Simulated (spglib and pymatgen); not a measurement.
**TmP5: a form to analyse**

Space group P2₁/m (No. 11); a = 4.924 Å, b = 9.321 Å, c = 5.310 Å, α = γ = 90.00°, β = 102.41°

| atom | site | symmetry | x | y | z |
|---|---|---|---|---|---|
| Tm | 2e | m | 0.0008 | 0.7500 | 0.3473 |
| P | 2e | m | 0.7242 | 0.2500 | 0.1086 |
| P | 4f | 1 | 0.3848 | 0.0928 | 0.0443 |
| P | 4f | 1 | 0.2857 | 0.0284 | 0.4037 |

**Question.** List the spots of the zero-order Laue zone for the beam along [210].

**Answer.** one of each Friedel pair, out to 0.89 1/Å (kinematic intensities, thin crystal, no double diffraction; above 0.5 % of the strongest):

```csv
hkl,g (1/Å),d (Å),I (%)
001,0.193,5.186,0.9
1 -2 0,0.299,3.347,100
1 -2 -1,0.330,3.026,82
1 -2 1,0.379,2.638,2.6
002,0.386,2.593,24
1 -2 2,0.522,1.916,1.8
003,0.578,1.729,43
2 -4 -1,0.600,1.667,3.1
2 -4 1,0.655,1.527,5.3
1 -2 3,0.690,1.450,69
2 -4 2,0.758,1.319,15
2 -4 -3,0.767,1.304,16
004,0.771,1.297,18
1 -2 -4,0.784,1.275,4.5
1 -2 4,0.868,1.152,6.5
3 -6 -1,0.888,1.126,1.5
```

Coordinates from mp-9852 of the Materials Project (computed, not measured). By spglib and pymatgen, symprec 0.01 Å.
